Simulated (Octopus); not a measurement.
An Octopus 16.4 ground-state input and what it produces.

```
CalculationMode = gs
UnitsOutput = eV_Angstrom
PseudopotentialSet = hgh_lda
XCFunctional = lda_x
Radius = 4.5*angstrom
Spacing = 0.16*angstrom
ExtraStates = 1
MaximumIter = 120
%Species
 "Ga" | species_pseudo | set | pseudodojo_lda
 "C" | species_pseudo | set | standard
 "H" | species_pseudo | set | standard
 "N" | species_pseudo | set | standard
%
%Coordinates
 "Ga" | -0.2387*angstrom | 0.0770*angstrom | 0.0559*angstrom
 "C" | -1.0937*angstrom | 0.0775*angstrom | 1.8267*angstrom
 "H" | -0.8241*angstrom | -0.8329*angstrom | 2.3831*angstrom
 "H" | -2.1885*angstrom | 0.1276*angstrom | 1.7572*angstrom
 "H" | -0.7440*angstrom | 0.9380*angstrom | 2.4173*angstrom
 "C" | -1.0838*angstrom | 0.0826*angstrom | -1.7192*angstrom
 "H" | -1.1222*angstrom | -0.9401*angstrom | -2.1253*angstrom
 "H" | -0.5036*angstrom | 0.6970*angstrom | -2.4231*angstrom
 "H" | -2.1123*angstrom | 0.4671*angstrom | -1.6819*angstrom
 "N" | 1.5808*angstrom | 0.0776*angstrom | 0.0608*angstrom
 "H" | 2.1474*angstrom | 0.0716*angstrom | -0.7830*angstrom
 "H" | 2.1447*angstrom | 0.0530*angstrom | 0.9054*angstrom
%
```

Standard output (machine lines, clocks, some sections and iterations left out):

```
Running octopus

Version                : 16.4
Configuration options  :  openmp mpi libxc_fxc libxc_kxc
Optional libraries     : libvdwxc metis scalapack

************************** Calculation Mode **************************
Input: [CalculationMode = gs]
**********************************************************************

Input: [SpinComponents = unpolarized]

******************************* Space ********************************
Octopus will run in 3 dimension(s).
Octopus will treat the system as periodic in 0 dimension(s).
**********************************************************************

Input: [AllElectronType = no]
Input: [PseudopotentialSet = hgh_lda]
Reading Coordinates from Coordinates block

****************************** Species *******************************
  Species 'Ga'
    type             : pseudopotential
    file             : 'Ga.upf'
    file format      : UPF2
    valence charge   : 13.0
    atomic number    :  31
    form on file     : kleinman-bylander
    lmax             : 2
    llocal           : -1
    projectors per l : 2
    total projectors : 6
    application form : kleinman-bylander
    orbitals         :  9
    bound orbitals   :  9

  Species 'C'
    type             : pseudopotential
    file             : 'C.psf'
    file format      : PSF
    valence charge   : 4.0
    atomic number    :   6
    form on file     : semilocal
    orbital origin   : calculated
    lmax             : 1
    llocal           : 0
    projectors per l : 1
    total projectors : 1
    application form : kleinman-bylander
    orbitals         : 16
    bound orbitals   :  4

  Species 'H'
    type             : pseudopotential
    file             : 'H.psf'
    file format      : PSF
    valence charge   : 1.0
    atomic number    :   1
    form on file     : semilocal
    orbital origin   : calculated
    lmax             : 0
    llocal           : 0
    projectors per l : 1
    total projectors : 0
    application form : local
    orbitals         : 16
    bound orbitals   :  1

  Species 'N'
    type             : pseudopotential
    file             : 'N.psf'
    file format      : PSF
    valence charge   : 5.0
    atomic number    :   7
    form on file     : semilocal
    orbital origin   : calculated
    lmax             : 1
    llocal           : 0
    projectors per l : 1
    total projectors : 1
    application form : kleinman-bylander
    orbitals         : 16
    bound orbitals   : 16

**********************************************************************

Input: [CurvMethod = curv_affine]
Input: [DerivativesStencil = stencil_star]
Input: [SmearingFunction = semiconducting]
Input: [SymmetrizeDensity = no]

******************************* States *******************************
Total electronic charge  =       34.000
Number of states         =       18
States block-size        =        4
**********************************************************************

******************************** Grid ********************************
Simulation Box:
  Type = minimum
  Radius  [A] =   4.500
Main mesh:
  Spacing [A] = ( 0.160, 0.160, 0.160)    volume/point [A^3] =      0.00410
  # inner mesh =     262705
  # total mesh =     340486
  Grid Cutoff [eV] =  1468.867681    Grid Cutoff [Ry] =   107.959793
**********************************************************************

Input: [StatesPack = yes]
Input: [StatesOrthogonalization = cholesky_serial]

**************************** Theory Level ****************************
Input: [TheoryLevel = kohn_sham]

Exchange-correlation:
  Exchange
    Slater exchange (LDA)
    [1] P. A. M. Dirac.,  Math. Proc. Cambridge Philos. Soc. 26, 376 (1930)
    [2] F. Bloch.,  Z. Phys. 57, 545 (1929)

**********************************************************************

****************************** Hartree *******************************
Input: [DressedOrbitals = no]
The chosen Poisson solver is 'interpolating scaling functions'
**********************************************************************

Input: [FilterPotentials = filter_TS]
Info: Pseudopotential for Ga
  Radii for localized parts:
    local part     =  1.3 A
    non-local part =  1.4 A
    orbitals       =  6.7 A

Info: Pseudopotential for C
  Radii for localized parts:
    local part     =  1.2 A
    non-local part =  0.9 A
    orbitals       =  4.8 A

Info: Pseudopotential for H
  Radii for localized parts:
    local part     =  1.1 A
    non-local part =  0.0 A
    orbitals       =  4.6 A

Info: Pseudopotential for N
  Radii for localized parts:
    local part     =  1.1 A
    non-local part =  1.0 A
    orbitals       = 28.2 A

Input: [RelativisticCorrection = non_relativistic]
Input: [DFTULevel = dft_u_none]
Input: [MagneticConstrain = 0]

Info: Generating external potential
Input: [InteractionTiming = timing_exact]
Info: Could not find 'restart/gs' directory for restart.
Info: No restart information will be read.

**************************** Eigensolver *****************************
Input: [Eigensolver = cg]
Input: [Preconditioner = pre_filter]
Input: [PreconditionerFilterFactor = 0.5000]
Input: [SubspaceDiagonalization = standard]
**********************************************************************

Input: [MixField = potential] (what to mix during SCF cycles)
Input: [MixingScheme = broyden]
Info: Mixing uses    4 steps and restarts after   20 steps.
Input: [LCAOStart = lcao_states]
Input: [LCAOScaleFactor = 1.000]
Input: [LCAOMaximumOrbitalRadius = 10.58 A]
Info: Double-precision storage for    11 extra orbitals will be allocated.
Info: Unnormalized total charge =     33.798098
Info: Renormalized total charge =     34.000000
Info: Setting up Hamiltonian.
Info: Performing initial LCAO calculation with     29 orbitals.
Info: Getting Hamiltonian matrix elements.

Eigenvalues [eV]
 #st  Spin   Eigenvalue      Occupation
   1   --   -24.360160       2.000000
   2   --   -19.499001       2.000000
   3   --   -19.330273       2.000000
   4   --   -17.811166       2.000000
   5   --   -17.372872       2.000000
   6   --   -17.163989       2.000000
   7   --   -17.135349       2.000000
   8   --   -17.102163       2.000000
   9   --   -15.012972       2.000000
  10   --   -13.515777       2.000000
  11   --   -11.902622       2.000000
  12   --   -11.876377       2.000000
  13   --   -11.837114       2.000000
  14   --   -11.708664       2.000000
  15   --   -10.270025       2.000000
  16   --   -10.231459       2.000000
  17   --    -9.285389       2.000000
  18   --    -1.193407       0.000000
Info: Ground-state restart information will be written to 'restart/gs'.
Info: SCF using real wavefunctions.
Info: Starting SCF iteration.

*********************** SCF CYCLE ITER #    1 ************************
 etot  = -2.90914780E+03 abs_ev   =  1.53E+01 rel_ev   =  2.91E-02
 ediff =        1.07E+02 abs_dens =  7.30E+00 rel_dens =  2.15E-01
Matrix vector products: 115
Converged eigenvectors: 0

#  State  Eigenvalue [eV]  Occupation    Error
      1      -25.023563    2.000000   ( 8.0E-02)
      2      -20.271981    2.000000   ( 9.8E-02)
      3      -20.083407    2.000000   ( 9.5E-02)
      4      -17.956307    2.000000   ( 4.1E-02)
      5      -17.541017    2.000000   ( 4.8E-02)
      6      -17.293243    2.000000   ( 3.5E-02)
      7      -17.159994    2.000000   ( 1.4E-02)
      8      -17.127565    2.000000   ( 1.7E-02)
      9      -15.781050    2.000000   ( 8.9E-02)
     10      -13.920669    2.000000   ( 6.8E-02)
     11      -12.703767    2.000000   ( 9.4E-02)
     12      -12.678265    2.000000   ( 9.6E-02)
     13      -12.629614    2.000000   ( 9.1E-02)
     14      -12.532131    2.000000   ( 9.9E-02)
     15      -10.523329    2.000000   ( 6.0E-02)
     16      -10.365162    2.000000   ( 3.6E-02)
     17       -9.485104    2.000000   ( 4.6E-02)
     18       -1.486603    0.000000   ( 5.6E-02)

**********************************************************************

*********************** SCF CYCLE ITER #    2 ************************
 etot  = -2.82251479E+03 abs_ev   =  5.89E+01 rel_ev   =  1.26E-01
 ediff =        3.18E+00 abs_dens =  2.12E+00 rel_dens =  6.24E-02
Matrix vector products: 267
Converged eigenvectors: 0

#  State  Eigenvalue [eV]  Occupation    Error
      1      -21.102357    2.000000   ( 2.9E-02)
      2      -18.557818    2.000000   ( 8.2E-02)
      3      -18.314012    2.000000   ( 5.2E-02)
      4      -17.980314    2.000000   ( 2.1E-02)
      5      -17.798296    2.000000   ( 1.3E-02)
      6      -17.797312    2.000000   ( 1.0E-02)
      7      -17.228371    2.000000   ( 3.0E-02)
      8      -17.126428    2.000000   ( 5.7E-02)
      9      -12.338780    2.000000   ( 2.4E-02)
     10      -11.463814    2.000000   ( 3.2E-02)
     11      -10.545419    2.000000   ( 1.7E-02)
     12      -10.494112    2.000000   ( 1.5E-02)
     13      -10.365272    2.000000   ( 1.4E-02)
     14      -10.318756    2.000000   ( 1.4E-02)
     15       -8.291728    2.000000   ( 2.1E-02)
     16       -7.367025    2.000000   ( 1.8E-02)
     17       -6.528753    2.000000   ( 4.2E-02)
     18       -0.940361    0.000000   ( 2.0E-02)

**********************************************************************

*********************** SCF CYCLE ITER #    3 ************************
 etot  = -2.71898283E+03 abs_ev   =  5.54E+01 rel_ev   =  1.35E-01
 ediff =        3.80E+00 abs_dens =  1.97E+00 rel_dens =  5.79E-02
Matrix vector products: 243
Converged eigenvectors: 0

#  State  Eigenvalue [eV]  Occupation    Error
      1      -19.061301    2.000000   ( 2.7E-02)
      2      -17.733684    2.000000   ( 3.9E-02)
      3      -17.485263    2.000000   ( 3.1E-02)
      4      -17.377010    2.000000   ( 3.2E-03)
      5      -17.364228    2.000000   ( 3.9E-03)
      6      -17.264409    2.000000   ( 1.8E-02)
      7      -15.205239    2.000000   ( 1.9E-02)
      8      -14.947876    2.000000   ( 1.3E-02)
      9      -10.271211    2.000000   ( 1.6E-02)
     10       -9.781213    2.000000   ( 1.4E-02)
     11       -8.437056    2.000000   ( 2.0E-02)
     12       -8.373621    2.000000   ( 2.0E-02)
     13       -8.158578    2.000000   ( 2.3E-02)
     14       -8.148002    2.000000   ( 2.3E-02)
     15       -6.364064    2.000000   ( 2.2E-02)
     16       -5.311039    2.000000   ( 2.4E-02)
     17       -4.622382    2.000000   ( 1.4E-02)
     18       -0.124538    0.000000   ( 1.3E-02)

**********************************************************************

[...]

*********************** SCF CYCLE ITER #   17 ************************
 etot  = -2.71580588E+03 abs_ev   =  8.26E-04 rel_ev   =  2.04E-06
 ediff =        4.71E-05 abs_dens =  2.20E-05 rel_dens =  6.47E-07
Matrix vector products: 371
Converged eigenvectors: 0

#  State  Eigenvalue [eV]  Occupation    Error
      1      -19.012039    2.000000   ( 1.8E-07)
      2      -17.243684    2.000000   ( 3.6E-07)
      3      -16.979872    2.000000   ( 3.3E-07)
      4      -16.827738    2.000000   ( 1.5E-06)
      5      -16.823950    2.000000   ( 4.7E-07)
      6      -16.821696    2.000000   ( 7.9E-07)
      7      -15.149127    2.000000   ( 1.2E-06)
      8      -14.920155    2.000000   ( 2.7E-06)
      9      -10.189245    2.000000   ( 1.9E-06)
     10       -9.635822    2.000000   ( 2.2E-07)
     11       -8.341941    2.000000   ( 2.6E-06)
     12       -8.286505    2.000000   ( 2.5E-06)
     13       -8.075427    2.000000   ( 2.7E-06)
     14       -8.064447    2.000000   ( 9.9E-07)
     15       -6.334627    2.000000   ( 1.1E-06)
     16       -5.332786    2.000000   ( 2.4E-06)
     17       -4.709583    2.000000   ( 4.4E-07)
     18       -0.078265    0.000000   ( 2.4E-04)

**********************************************************************

*********************** SCF CYCLE ITER #   18 ************************
 etot  = -2.71580633E+03 abs_ev   =  2.47E-04 rel_ev   =  6.09E-07
 ediff =        1.65E-05 abs_dens =  6.20E-06 rel_dens =  1.82E-07
Matrix vector products: 381
Converged eigenvectors: 0

#  State  Eigenvalue [eV]  Occupation    Error
      1      -19.012045    2.000000   ( 1.5E-07)
      2      -17.243689    2.000000   ( 1.5E-07)
      3      -16.979878    2.000000   ( 9.3E-08)
      4      -16.827743    2.000000   ( 5.0E-07)
      5      -16.823954    2.000000   ( 4.3E-07)
      6      -16.821700    2.000000   ( 1.1E-07)
      7      -15.149136    2.000000   ( 7.5E-07)
      8      -14.920165    2.000000   ( 2.5E-07)
      9      -10.189252    2.000000   ( 3.8E-07)
     10       -9.635829    2.000000   ( 9.3E-08)
     11       -8.341951    2.000000   ( 9.6E-07)
     12       -8.286514    2.000000   ( 8.3E-07)
     13       -8.075436    2.000000   ( 1.3E-06)
     14       -8.064456    2.000000   ( 6.8E-07)
     15       -6.334636    2.000000   ( 5.5E-07)
     16       -5.332795    2.000000   ( 6.2E-07)
     17       -4.709587    2.000000   ( 3.3E-07)
     18       -0.078273    0.000000   ( 1.1E-04)

**********************************************************************

Info: SCF converged in   18 iterations

Info: Number of matrix-vector products:       4787

Octopus emitted 6 warnings.

** Warning:
**   Inconsistent XC functional detected between species

** Warning:
**   The XCFunctional that you selected does not match the one used to generate the pseudopotentials.

** Warning:
**   The radius of the atomic orbitals given by your pseudopotential seems unusually large; check that your pseudopotential is correct.

** Warning:
**   Unable to read wavefunctions. Starting from scratch!

** Warning:
**   Info: 12 of 41 orbitals cannot be used for the LCAO calculation, their radii exceeds LCAOMaximumOrbitalRadius ( 10.6 A).

** Warning:
**   Some of the states are not fully converged!
```

The forces sum to 0.34 eV/Å instead of zero, an egg-box error of this spacing. Totals on a real-space grid carry a discretisation error, and compare only at equal spacing and potentials.
